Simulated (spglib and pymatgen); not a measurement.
Input:

```
CELL_PARAMETERS angstrom
      5.30361     0.00000     0.00000
      0.00000     5.30361     0.00000
      0.00000     0.00000     9.28708
ATOMIC_POSITIONS crystal
  Mn 0.00000 0.00000 0.00000
  Mn 0.50000 0.50000 0.00000
  Te 0.00000 0.50000 0.75584
  Te 0.50000 0.00000 0.24416
  Mo 0.50000 0.00000 0.69139
  Mo 0.00000 0.50000 0.30861
  O  0.31419 0.81419 0.57910
  O  0.81419 0.68581 0.42090
  O  0.68581 0.18581 0.57910
  O  0.18581 0.31419 0.42090
  O  0.28149 0.21851 0.79378
  O  0.21851 0.71851 0.20622
  O  0.71851 0.78149 0.79378
  O  0.78149 0.28149 0.20622
  O  0.80812 0.30812 0.89296
  O  0.30812 0.19188 0.10704
  O  0.19188 0.69188 0.89296
  O  0.69188 0.80812 0.10704
```

**Question.** Find the space group, the conventional cell and the occupied Wyckoff positions.

**Answer.** Tetragonal, point group -42m, Pearson symbol tP18; the primitive cell holds 18 atoms. Sites, in one of the equivalent choices of origin:

Space group P-42₁m (No. 113); a = b = 5.304 Å, c = 9.287 Å, α = β = γ = 90.00°

```csv
atom,site,symmetry,x,y,z
Mn,2a,-4..,0.0000,0.0000,0.0000
Te,2c,2.mm,0.5000,0.0000,0.2442
Mo,2c,2.mm,0.0000,0.5000,0.3086
O,4e,..m,0.1858,0.3142,0.4209
O,4e,..m,0.2185,0.7185,0.2062
O,4e,..m,0.3081,0.1919,0.1070
```

Coordinates from mp-1105362 of the Materials Project (computed, not measured). Analysis: spglib and pymatgen, 0.01 Å.
